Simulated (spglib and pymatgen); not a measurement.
RbSb$_{2}$: one structure

```yaml
crystal:
  lattice:
    - [7.07005, -2.10118, 0.00000]
    - [7.07005, 2.10118, 0.00000]
    - [-2.32642, 0.00000, 8.40657]
  atoms:
    - { symbol: Rb, position: [0.83349, 0.83349, 0.30051] }
    - { symbol: Rb, position: [0.16651, 0.16651, 0.69949] }
    - { symbol: Sb, position: [0.56322, 0.56322, 0.31314] }
    - { symbol: Sb, position: [0.43678, 0.43678, 0.68686] }
    - { symbol: Sb, position: [0.90541, 0.90541, 0.88859] }
    - { symbol: Sb, position: [0.09459, 0.09459, 0.11141] }
```

Question: Compute the reciprocal basis b1, b2, b3 (a_i·b_j = 2π δ_ij).

Answer: rows in 1/Å:
```
 0.4444  -1.4952   0.1230
 0.4444   1.4952   0.1230
 0.0000   0.0000   0.7474
```

Zone volume 0.9931 Å⁻³.

Question: Reduce the Γ-centred 6×6×4 Monkhorst–Pack mesh by symmetry and time reversal: how many points are left?

Answer: 47 of 144.

Coordinates from mp-568018 of the Materials Project (computed, not measured). (spglib and pymatgen; tolerance 0.01 Å.)
